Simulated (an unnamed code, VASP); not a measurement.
# SnTe2 (1T-SnTe2, 1 layer): VASP beside the unnamed code, part 2 of 2

Aim: how closely do two programs agree when they are given the same cell, functional and k mesh? Of the first pair: The structure shown is the start of the unnamed-code relaxation below; VASP solves that cell, so the two are compared at the walk's first step.

VASP 6.6.1 and the unnamed code.

So far: Starting point; the unnamed code: relaxation, PBE; VASP: single point, PBE, start cell, pair 1.

## (3) VASP: single point, PBE, start cell, pair 1 (continued)

Level of this step: PBE; plane waves and PAW (Te, Sn_d) (VASP).

Numbers of over 12 decimals in the logs are rounded to 6 here.

From OUTCAR (step 3):

```text
ion  position               nearest neighbor table
   1  0.667  0.333  0.417-   3 2.65   3 2.65   3 2.65
   2  0.333  0.667  0.583-   3 2.65   3 2.65   3 2.65
   3  0.000  0.000  0.500-   1 2.65   2 2.65   2 2.65   1 2.65   2 2.65   1 2.65

  LATTYP: Found a hexagonal cell.
 ALAT       =     3.7845530000
 C/A-ratio  =     4.7567958488

 Subroutine GETGRP returns: Found 12 space group operations
 (whereof 12 operations were pure point group operations)

The static configuration has the point symmetry D_3d.

 Found     19 irreducible k-points:

   k-points           NKPTS =     19   k-points in BZ     NKDIM =     19   number of bands    NBANDS=     19

   dimension x,y,z NGX =    28 NGY =   28 NGZ =  120
   dimension x,y,z NGXF=    56 NGYF=   56 NGZF=  240

   ENCUT  =  400.0 eV  29.40 Ry    5.42 a.u.   6.17  6.17 29.36*2*pi/ulx,y,z

   NELECT =      26.0000    total number of electrons

 k-points in reciprocal lattice and weights: Automatic mesh
   0.00000000  0.00000000  0.00000000       0.007
   0.08333333  0.00000000  0.00000000       0.042
   0.16666667  0.00000000  0.00000000       0.042
   0.25000000  0.00000000  0.00000000       0.042
   0.33333333  0.00000000  0.00000000       0.042
   0.41666667  0.00000000  0.00000000       0.042
   0.50000000  0.00000000  0.00000000       0.021
   0.08333333  0.08333333  0.00000000       0.042
   0.16666667  0.08333333  0.00000000       0.083
[...]
0.33333333  0.25000000  0.00000000       0.083
   0.33333333  0.33333333  0.00000000       0.014

 dipolmoment           0.000000      0.000000     -0.000000 electrons x Angstroem

 average (electrostatic) potential at core
       1 -94.4396       2 -94.4396       3-107.8127

 E-fermi :  -0.2660

 k-point     1 :       0.0000    0.0000    0.0000
  band No.  band energies     occupation
    ...
      9      -1.9422      2.00000
     10      -1.3491      2.00000
     11      -1.3491      2.00000
     12      -0.5007      1.98189
     13      -0.5007      1.98189
     14       1.8552      0.00000
     15       2.3511      0.00000
     16       3.2855      0.00000
     17       3.2855      0.00000
     18       4.0147      0.00000
    ...

 k-point     2 :       0.0833    0.0000    0.0000
  band No.  band energies     occupation
    ...
      9      -2.3189      2.00000
     10      -1.8736      2.00000
     11      -1.7571      2.00000
     12      -0.9816      2.00000
     13      -0.3163      1.46451
     14       2.2459      0.00000
     15       2.8378      0.00000
     16       3.4103      0.00000
     17       3.5043      0.00000
     18       4.2410      0.00000
    ...

 k-point     3 :       0.1667    0.0000    0.0000
  band No.  band energies     occupation
    ...
      9      -3.8038      2.00000
     10      -2.4315      2.00000
     11      -2.0154      2.00000
     12      -1.7253      2.00000
     13      -0.2438      0.78205
     14       1.7233      0.00000
     15       3.5119      0.00000
     16       4.1086      0.00000
     17       4.2275      0.00000
     18       4.3994      0.00000
    ...

  Total       14.7994422     14.7994419     15.4403052     -0.0000023      0.0000000     -0.0000000
  in kB      106.1859400    106.1859375    110.7841294     -0.0000162      0.0000000     -0.0000000
  external PRESSURE =     107.7186690 kB  Pullay stress =       0.0000000 kB

  energy-cutoff  :      400.00
  volume of cell :      223.30
      direct lattice vectors                 reciprocal lattice vectors
     3.784553000  0.000000000  0.000000000     0.264231998  0.152554457  0.000000000
    -1.892277000  3.277519000  0.000000000     0.000000000  0.305108834  0.000000000
     0.000000000  0.000000000 18.002346000     0.000000000  0.000000000  0.055548316

 POSITION                                       TOTAL-FORCE (eV/Angst)
 -----------------------------------------------------------------------------------
      1.89228      1.09251      7.50000         0.000000     -0.000000     -5.150313
      0.00000      2.18501     10.50235        -0.000000      0.000000      5.150313
      0.00000      0.00000      9.00117        -0.000000      0.000000      0.000000
 -----------------------------------------------------------------------------------
    total drift:                               -0.000244      0.000000     -0.000000

  FREE ENERGIE OF THE ION-ELECTRON SYSTEM (eV)
  ---------------------------------------------------
  free  energy   TOTEN  =        -8.0570786360 eV

  energy  without entropy=       -8.0471025596  energy(sigma->0) =       -8.05209060

 vacuum level on the upper side and lower side of the slab         4.741         4.741

 total charge
# of ion       s       p       d       tot
------------------------------------------
    1        1.395   2.127   0.054   3.576
    2        1.395   2.127   0.054   3.576
    3        1.095   1.393  10.206  12.693
--------------------------------------------------
tot          3.885   5.647  10.314  19.846

[... 3 further parts left out ...]
```

## (4) Side by side

Known differences besides the potentials themselves: the data sets hold 46 valence electrons in the unnamed code (on its default PAW (the set named soft_2) files) and 26 in VASP; the cutoff is 420 eV in the unnamed code and 400 eV in VASP. Total energies have different zeros and are not compared.

Forces (eV/Å; atoms numbered as in POSCAR):

```csv
atom,"unnamed code x, y, z","VASP x, y, z"
Te1,"0.000, 0.000, -5.103","0.000, 0.000, -5.150"
Te2,"0.000, 0.000, 5.103","0.000, 0.000, 5.150"
Sn3,"0.000, 0.000, 0.000","0.000, 0.000, 0.000"
```

The forces differ by 22 meV/Å r.m.s., which is 0.9 % of the r.m.s. force of 2.428 eV/Å (both taken over all components). Where the cell holds vacuum, a pressure given here is an average over it and none of the material.

## (5) the unnamed code: relaxation, PBE

This run makes the geometry at which the two programs are then compared.

The structure compared here is the end of the unnamed-code relaxation.

This is the run of step 2 again, met here at its other cell.

## (6) VASP: single point, PBE, cell relaxed in part, pair 2

The same cell, functional, mesh and smearing now go to VASP, with its own data sets.

File INCAR:

```
SYSTEM = SnTe2
PREC = Accurate
ENCUT = 500
EDIFF = 1E-06
NELM = 120
ISMEAR = -1
SIGMA = 0.05
LREAL = .FALSE.
ALGO = Normal
GGA = PE
NBANDS = 19
LORBIT = 11
LWAVE = .FALSE.
LCHARG = .FALSE.
ISIF = 2
LDIPOL = .TRUE.
IDIPOL = 3
DIPOL = 0.5 0.5 0.5
LVHAR = .TRUE.
LASPH = .TRUE.
GGA_COMPAT = .FALSE.
NELMDL = -8
```

File POSCAR:

```
SnTe2
1.0
    4.1303125839      0.0000000000      0.0000000000
   -2.0651562920      3.5769556233      0.0000000000
    0.0000000000      0.0000000000     18.0023461027
Te Sn
2 1
Direct
    0.6666666667      0.3333333333      0.4009169502
    0.3333333333      0.6666666667      0.5990830159
    0.0000000000      0.0000000000      0.5000000339
```

File KPOINTS:

```
Automatic mesh
0
Gamma
12 12 1
0 0 0
```

PAW data sets: Te and Sn_d (PBE family, release 64).

Run with:

```sh
$ mpirun -np 1 vasp_std
```

The program printed:

```text
[... set-up lines as in an earlier step ...]
 entering main loop
       N       E                     dE             d eps       ncg     rms          rms(c)
DAV:   1     0.161676376093E+03    0.16168E+03   -0.10417E+04   818   0.106E+03
DAV:   2     0.459943550943E+01   -0.15708E+03   -0.15250E+03   946   0.228E+02
DAV:   3    -0.988857841527E+01   -0.14488E+02   -0.14421E+02   906   0.847E+01
DAV:   4    -0.104254637557E+02   -0.53689E+00   -0.53621E+00  1079   0.174E+01
[...]
DAV:  21    -0.103520617007E+02   -0.49634E-05   -0.15647E-07   653   0.195E-03    0.816E-04
DAV:  22    -0.103520627773E+02   -0.10766E-05   -0.24612E-08   704   0.877E-04    0.628E-04
DAV:  23    -0.103520631474E+02   -0.37011E-06   -0.69217E-09   583   0.353E-04
   1 F= -.10352063E+02 E0= -.10346075E+02  d E =-.119762E-01
```

Hardware: 1 MPI rank of Intel Xeon Platinum 8375C at 2.90GHz (Ice Lake), shared host.

Parts of OUTCAR (step 6):

```text
  Total       -0.0206415     -0.0206415      0.0328422      0.0000000      0.0000000      0.0000000
  in kB       -0.1243446     -0.1243446      0.1978414      0.0000000      0.0000000      0.0000000
  external PRESSURE =      -0.0169493 kB  Pullay stress =       0.0000000 kB

 POSITION                                       TOTAL-FORCE (eV/Angst)
 -----------------------------------------------------------------------------------
      2.06516      1.19232      7.21745        -0.000000      0.000000     -0.012825
     -0.00000      2.38464     10.78490         0.000000     -0.000000      0.012825
      0.00000      0.00000      9.00117        -0.000000      0.000000      0.000000
 -----------------------------------------------------------------------------------
    total drift:                               -0.000000      0.000000     -0.000217

  FREE ENERGIE OF THE ION-ELECTRON SYSTEM (eV)
  ---------------------------------------------------
  free  energy   TOTEN  =       -10.3520631474 eV

  energy  without entropy=      -10.3400869924  energy(sigma->0) =      -10.34607507

[... 1 part as in an earlier step ...]

[... 2 further parts left out ...]
[key lines of the parts left out:]
E-fermi :  -1.1802
```

## (7) Differences

What differs besides the data sets and the points named for the pairs above, as far as they apply: the data sets hold 46 valence electrons in the unnamed code (on its default PAW (the set named soft_2) files) and 26 in VASP; the cutoff is 420 eV in the unnamed code and 500 eV in VASP; the unnamed code's pressure holds a Pulay correction, VASP's none. Total energies have different zeros and are not compared.

Compared:

```
                                   quantity  unnamed  VASP  difference
                             pressure (GPa)   -0.01  0.00       -0.01
 work function, lower of the two faces (eV)    5.14  5.14       -0.01
work function, higher of the two faces (eV)    5.14  5.14       -0.01
```

The largest component of a force difference here is 12 meV/Å. Where the cell holds vacuum, a pressure given here is an average over it and none of the material.

## (8) Results

| Quantity | Value |
| --- | --- |
| r.m.s. force difference (single point, PBE, start cell, pair 1) | 0.92 % of the r.m.s. force |
| difference in work function, lower of the two faces (single point, PBE, cell relaxed in part, pair 2) | -0.0055 eV |

What this shows: The r.m.s. force difference is 0.92 % of the r.m.s. force (single point, PBE, start cell, pair 1), within the 3 % picked in this series as the mark of a large difference. The data sets hold unlike numbers of valence electrons (46 in the unnamed code and 26 in VASP), so part of the differences may come from the potentials. Such differences can come from data sets, numerical settings and the points named under the comparisons, not from the functional's error against experiment.

[Lines on the potential files, build, host, timing and source positions are cut from VASP's logs without a mark.]

[Logs are printed without paths, hosts, clocks, repeated set-up lines and the standing remarks that a program may print on its own settings, such as how far it seeks lower states.]

[Hosts, paths, dates, database ids (printed as entryN), source tags and the programs' standing remarks are cut or masked in the printed files.]

[VASP runs that did not converge can be left out without a line of their own.]
